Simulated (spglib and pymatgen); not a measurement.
Space group P4mm (No. 99); a = b = 3.928 Å, c = 10.234 Å, α = β = γ = 90.00°

```csv
atom,site,symmetry,x,y,z
Eu,1a,4mm,0.0000,0.0000,0.9975
Eu,1b,4mm,0.5000,0.5000,0.5011
Co,2c,2mm.,0.0000,0.5000,0.2559
Co,2c,2mm.,0.0000,0.5000,0.7490
Si,1a,4mm,0.0000,0.0000,0.6363
Si,1a,4mm,0.0000,0.0000,0.3659
Si,1b,4mm,0.5000,0.5000,0.8588
Ge,1b,4mm,0.5000,0.5000,0.1305
```

### Question
Which reflections appear in the electron diffraction pattern down [210]?

### Answer
one of each Friedel pair, out to 0.98 1/Å (kinematic intensities, thin crystal, no double diffraction; above 0.5 % of the strongest):

```json
[
 {"hkl": "002", "g (1/Å)": "0.195", "d (Å)": "5.117", "I (%)": "1.9"},
 {"hkl": "004", "g (1/Å)": "0.391", "d (Å)": "2.558", "I (%)": "75"},
 {"hkl": "005", "g (1/Å)": "0.489", "d (Å)": "2.047", "I (%)": "1.5"},
 {"hkl": "1 -2 1", "g (1/Å)": "0.578", "d (Å)": "1.731", "I (%)": "6.5"},
 {"hkl": "1 -2 -1", "g (1/Å)": "0.578", "d (Å)": "1.731", "I (%)": "6.5"},
 {"hkl": "006", "g (1/Å)": "0.586", "d (Å)": "1.706", "I (%)": "3.1"},
 {"hkl": "1 -2 3", "g (1/Å)": "0.640", "d (Å)": "1.562", "I (%)": "57"},
 {"hkl": "1 -2 -3", "g (1/Å)": "0.640", "d (Å)": "1.562", "I (%)": "57"},
 {"hkl": "007", "g (1/Å)": "0.684", "d (Å)": "1.462", "I (%)": "2.0"},
 {"hkl": "1 -2 5", "g (1/Å)": "0.750", "d (Å)": "1.333", "I (%)": "28"},
 {"hkl": "1 -2 -5", "g (1/Å)": "0.750", "d (Å)": "1.333", "I (%)": "28"},
 {"hkl": "008", "g (1/Å)": "0.782", "d (Å)": "1.279", "I (%)": "100"},
 {"hkl": "1 -2 7", "g (1/Å)": "0.890", "d (Å)": "1.124", "I (%)": "1.4"},
 {"hkl": "1 -2 -7", "g (1/Å)": "0.890", "d (Å)": "1.124", "I (%)": "1.4"},
 {"hkl": "0 0 10", "g (1/Å)": "0.977", "d (Å)": "1.023", "I (%)": "1.3"}
]
```

The structure is the DFT-relaxed one (GGA, GGA+U or r2SCAN) of Materials Project entry mp-1225466. (spglib and pymatgen; tolerance 0.01 Å.)
